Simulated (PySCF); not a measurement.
Gas-phase reaction: 2 H₂Se + 3 Si ⇌ 2 SiSe + SiH₄

Energies from PySCF (xtb for GFN2), thermal terms from the rigid-rotor harmonic-oscillator model, ideal gas at 1 bar. † marks an energy on the PBE0/def2-TZVP geometry and frequencies; other levels use their own. MP2 freezes the core. 6-31G* has spherical d functions here. Open shells (unrestricted): Si (multiplicity 3, electronic degeneracy 9); the rest are closed-shell singlets. GFN2 has no spin-polarisation term. Spin-orbit splitting is ignored; it lowers the true energy and changes the entropy of Si. B3LYP is the form with VWN-RPA correlation. Se: all electrons, no relativistic terms. MP2 isn't extrapolated to the basis-set limit; its ΔH°(298 K) is -1019.1 kJ in def2-SVP and -1065.8 kJ in def2-TZVPP. The harmonic model lacks anharmonicity and excited electronic states, which grow with temperature; levels with a mode under 35 cm⁻¹ are left out.

ΔH° and ΔS° at 298 K: B3LYP/6-31G* -1034 kJ, -268 J/K; BLYP/def2-TZVP† -1054 kJ, -269 J/K; GFN2-xTB -1350 kJ, -265 J/K; MP2/def2-SVP† -1019 kJ, -269 J/K; PBE0/def2-TZVP -1040 kJ, -269 J/K.

Q: With the heat capacities included, give log10 K (1 bar) at 500, 1400, 1600, 1800, 2000 K from B3LYP/6-31G*, BLYP/def2-TZVP†, GFN2-xTB, MP2/def2-SVP†, PBE0/def2-TZVP.

A: 
```json
[
 {"T (K)": "500", "B3LYP/6-31G*": "93.9", "BLYP/def2-TZVP†": "96.0", "GFN2-xTB": "127.1", "MP2/def2-SVP†": "92.3", "PBE0/def2-TZVP": "94.5"},
 {"T (K)": "1400", "B3LYP/6-31G*": "24.2", "BLYP/def2-TZVP†": "25.0", "GFN2-xTB": "36.2", "MP2/def2-SVP†": "23.7", "PBE0/def2-TZVP": "24.4"},
 {"T (K)": "1600", "B3LYP/6-31G*": "19.4", "BLYP/def2-TZVP†": "20.1", "GFN2-xTB": "29.9", "MP2/def2-SVP†": "18.9", "PBE0/def2-TZVP": "19.6"},
 {"T (K)": "1800", "B3LYP/6-31G*": "15.6", "BLYP/def2-TZVP†": "16.2", "GFN2-xTB": "25.0", "MP2/def2-SVP†": "15.2", "PBE0/def2-TZVP": "15.8"},
 {"T (K)": "2000", "B3LYP/6-31G*": "12.6", "BLYP/def2-TZVP†": "13.2", "GFN2-xTB": "21.1", "MP2/def2-SVP†": "12.3", "PBE0/def2-TZVP": "12.8"}
]
```
